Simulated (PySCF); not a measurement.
C4H11F3Si2, SMILES [SiH2](C(C)C)[SiH2]C(F)(F)F, singlet (GFN2-xTB optimised geometry):

```
20

C      2.329    -0.534    -0.862
C      1.576    -1.273     0.242
C      2.002    -0.751     1.611
Si    -0.320    -1.147    -0.001
Si    -0.910     1.100     0.000
C     -2.856     1.100     0.000
F     -3.405     2.329     0.000
F     -3.367     0.462     1.078
F     -3.365     0.462    -1.079
H      2.106     0.532    -0.833
H      3.405    -0.656    -0.740
H      2.056    -0.916    -1.843
H      1.859    -2.329     0.187
H      1.765     0.307     1.712
H      3.076    -0.868     1.750
H      1.498    -1.293     2.408
H     -0.978    -1.901     1.078
H     -0.665    -1.798    -1.275
H     -0.625     1.938     1.171
H     -0.624     1.927    -1.178
```

Calculation: PySCF 2.14.0 with PBE0/def2-SVP.

Task: What are the frontier orbital energies and the dipole moment?

Result: HOMO-2 -9.35 eV, HOMO-1 -9.00 eV, HOMO -8.28 eV, LUMO -0.61 eV, LUMO+1 0.02 eV; dipole moment 3.55 D.

Meta-Löwdin charges at PBE0/def2-SVP: C1 -0.30, C2 -0.25, C3 -0.30, Si4 0.37, Si5 0.31, C6 0.56, F7 -0.26, F8 -0.27, F9 -0.27, H10 0.09, H11 0.10, H12 0.10, H13 0.10, H14 0.09, H15 0.10, H16 0.10, H17 -0.07, H18 -0.07, H19 -0.07, H20 -0.06.
